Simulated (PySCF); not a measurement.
Gas-phase reaction: SiCl3F ⇌ SiCl + Cl2 + F

Computed with PySCF and rigid-rotor harmonic-oscillator thermochemistry at 1 bar. † marks an energy on the PBE0/def2-TZVP geometry and frequencies. MP2 and CCSD(T) freeze the core. Open shells (unrestricted): SiCl (multiplicity 2), F (multiplicity 2); the rest are closed-shell singlets. Spin-orbit splitting is ignored; it lowers the true energy and changes the entropy of SiCl, F. MP2 isn't extrapolated to the basis-set limit. CCSD(T) isn't extrapolated to the basis-set limit.

| level | ΔH°(298 K), kJ |
|---|---|
| CCSD(T)/def2-SVP† | 1056 |
| CCSD(T)/def2-TZVPP† | ___ |
| HF/def2-TZVP† | 954 |
| MP2/def2-SVP† | ___ |
| MP2/def2-TZVPP† | 1172 |
| PBE/def2-TZVP† | 1084 |
| PBE0/def2-QZVP† | 1092 |
| PBE0/def2-SVP† | ___ |
| LDA/def2-TZVP† | 1216 |
| ωB97M-V/def2-TZVP† | ___ |
| ωB97X-V/def2-TZVP† | 1125 |

Problem. Some entries are withheld; supply them.

Solution. 
- CCSD(T)/def2-TZVPP†, ΔH°(298 K), kJ: 1102
- MP2/def2-SVP†, ΔH°(298 K), kJ: 1126
- PBE0/def2-SVP†, ΔH°(298 K), kJ: 1088
- ωB97M-V/def2-TZVP†, ΔH°(298 K), kJ: 1119
